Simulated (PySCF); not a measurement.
Gas-phase reaction: 3 SiH₂F₂ + 2 C₃H₇ (n-propyl) + Si₂H₆ → 3 (CH₃)₂SiH₂ + 2 SiHF₃

Method: PySCF energies plus ideal-gas RRHO corrections (1 bar). † marks an energy on the PBE0/def2-TZVP geometry and frequencies; other levels use their own. 6-31G* has spherical d functions here. Open shells (unrestricted): C₃H₇ (n-propyl) (multiplicity 2); the rest are closed-shell singlets. B3LYP is the form with VWN-RPA correlation. No R ln 2 is added for the mirror-image form of C₃H₇ (n-propyl). The harmonic model lacks anharmonicity and excited electronic states, which grow with temperature; levels with a mode under 35 cm⁻¹ are left out. Internal rotation in C₃H₇ (n-propyl), Si₂H₆, (CH₃)₂SiH₂ is treated as a harmonic vibration of one conformer, which makes the entropy rough.

| level | ΔE electronic, kJ | ΔH°(298 K), kJ | ΔS°(298 K), J/K | ΔG°(1800 K), kJ |
|---|---|---|---|---|
| B3LYP/6-31G* | -585 | -556 | -185 | -238 |
| B3LYP/def2-TZVP† | -595 | -567 | -190 | -242 |
| PBE0/def2-SVP† | -595 | -566 | -190 | -242 |
| PBE0/def2-TZVP | -615 | -587 | -190 | -263 |
| r2SCAN/def2-TZVP† | -614 | -585 | -190 | -261 |
| ωB97X-V/def2-TZVP† | -631 | -602 | -190 | -278 |
ΔH° is lowest at ωB97X-V/def2-TZVP† and highest at B3LYP/6-31G*. No reference value is set beside these.
